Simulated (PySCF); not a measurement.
A structure optimised at PBE-D3(BJ)/def2-SVP, used in a PySCF frequency run:

```
C
F 1 1.4005
H 1 1.1195 2 106.90
C 1 1.5198 3 109.58 2 119.12
H 4 1.1106 1 106.77 3 69.06
H 4 1.1123 5 106.25 1 -114.72
C 4 1.5272 5 111.67 6 -120.59
H 7 1.1079 4 111.54 5 61.41
H 7 1.1082 8 108.01 4 -121.65
H 7 1.1102 8 107.65 9 -115.86
C 1 1.5330 3 108.90 2 -116.02
H 11 1.1105 1 108.69 3 -179.27
O 11 1.4148 12 106.84 1 -121.71
H 13 0.9750 11 107.41 12 -173.39
H 11 1.1166 12 107.03 13 -121.45
```
Charge 0, spin multiplicity 1.

**Question.** Write its SMILES and formula.

**Answer.** CC[C@@H](F)CO, C4H9FO

**Question.** What are its rotational constants (standard atomic weights)?

**Answer.** 5.0800, 2.2944, 1.7124 GHz
